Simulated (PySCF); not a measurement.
Gas-phase reaction: Al2O + 2 AlCl3 ⇌ AlO + 3 AlCl2

Method: PySCF energies plus ideal-gas RRHO corrections (1 bar). Table values come from the NASA 1993 polynomials. After a fit of one offset per element over all species, the range-separated, M06-2X, PBE0/def2-QZVP and CCSD(T)/def2-TZVPP enthalpies, where run, lie to one side of the table for Al2O (-34 kJ/mol), AlCl2 (+44 kJ/mol): a fault of the table's entry, another state or a shared error of the levels is possible; this was not checked at source. † marks an energy on the PBE0/def2-TZVP geometry and frequencies; other levels use their own. Open shells (unrestricted): AlO (multiplicity 2), AlCl2 (multiplicity 2); the rest are closed-shell singlets. For this reaction the table lies outside the span of B3LYP, M06-2X, PBE0, r2SCAN, ωB97M-V, ωB97X-V in their largest bases here; which side is off was not settled. The table's entry may be an old estimate for Al2O, AlCl3, AlO, AlCl2 (not checked at source).

ωB97X-V/def2-TZVP† gives ΔH°(298 K) = 731.9 kJ.

Problem. What does PBE0/def2-TZVP give, and where does the table lie?

Solution. PBE0/def2-TZVP: 666.0 kJ. Table: 540.3 kJ.
